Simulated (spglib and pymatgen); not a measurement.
## LaAlSi in I4₁md

Space group I4₁md (No. 109); a = b = 4.3338 Å, c = 14.6483 Å, α = β = γ = 90.00°

| atom | site | symmetry | x | y | z |
|---|---|---|---|---|---|
| La | 4a | 2mm. | 0.0000 | 0.0000 | 0.1250 |
| Al | 4a | 2mm. | 0.0000 | 0.0000 | 0.7083 |
| Si | 4a | 2mm. | 0.0000 | 0.0000 | 0.5417 |

The cell is strained by +3 % along [110]; perpendicular directions and fractional coordinates are kept.

Task: Give the symmetry of the changed crystal and its independent sites.

Result: Orthorhombic, point group mm2 (order 4, from 8), Pearson symbol oF24. Sites in one of the equivalent settings:

Space group Fdd2 (No. 43); a = 6.1289 Å, b = 6.3127 Å, c = 14.6483 Å, α = β = γ = 90.00°

```csv
atom,site,symmetry,x,y,z
La,8a,..2,0.0000,0.0000,0.3750
Al,8a,..2,0.2500,0.2500,0.2083
Si,8a,..2,0.2500,0.2500,0.0417
```

Structure: Materials Project mp-1222884, relaxed with DFT. By spglib and pymatgen, symprec 0.01 Å.
